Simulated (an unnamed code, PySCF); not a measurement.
Gas-phase reaction in SMILES: C=CB(O)C=C [bis(ethenyl)borinic acid] + 2 B (BH3) + 2 C (CH4) → 2 BC (CH5B) [methylborane] + BO (H3BO) + 2 C=C (C2H4)
Each molecule is optimised on its own at B3LYP-D3(BJ)/def2-TZVP (unnamed code), one conformer each, not searched for the lowest. Frequencies are from the unnamed code or PySCF. Unstable Hartree-Fock reference: C=CB(O)C=C.
Geometry of the first species:
```
B
O 1 1.3677
H 2 0.9624 1 113.77
C 1 1.5567 2 117.48 3 -177.00
C 4 1.3350 1 123.48 2 -0.45
H 5 1.0844 4 120.92 1 0.30
H 5 1.0847 6 116.49 4 -179.99
H 4 1.0879 5 117.73 6 180.00
C 1 1.5653 2 121.48 3 3.54
C 9 1.3341 1 124.73 2 19.62
H 10 1.0843 9 122.85 1 178.00
H 10 1.0872 11 115.07 9 178.76
H 9 1.0881 10 117.04 11 0.86
```

Wanted: bond separation energy (enthalpy at 298 K, with B3LYP-D3(BJ) rigid-rotor harmonic-oscillator terms), in kJ/mol. Valence correlation only, unless marked. No spin-orbit coupling. No relativistic terms. CBS(X,Y): correlation extrapolated as X^-3; Hartree-Fock from the larger set.

| level | program | bond separation energy (kJ/mol) |
|---|---|---|
| revPBE/def2-TZVPD | unnamed code | 12.5 |
| CAM-B3LYP-D4/def2-TZVPD | unnamed code + dftd4 | … |
| CCSD/6-31G* | unnamed code | 34.1 |
| CCSD(T)/CBS(cc-pVTZ,cc-pVQZ) | unnamed code | … |

### Question
What belongs in the gaps?

### Answer

- CAM-B3LYP-D4/def2-TZVPD, bond separation energy (kJ/mol): 24.8
- CCSD(T)/CBS(cc-pVTZ,cc-pVQZ), bond separation energy (kJ/mol): 29.3
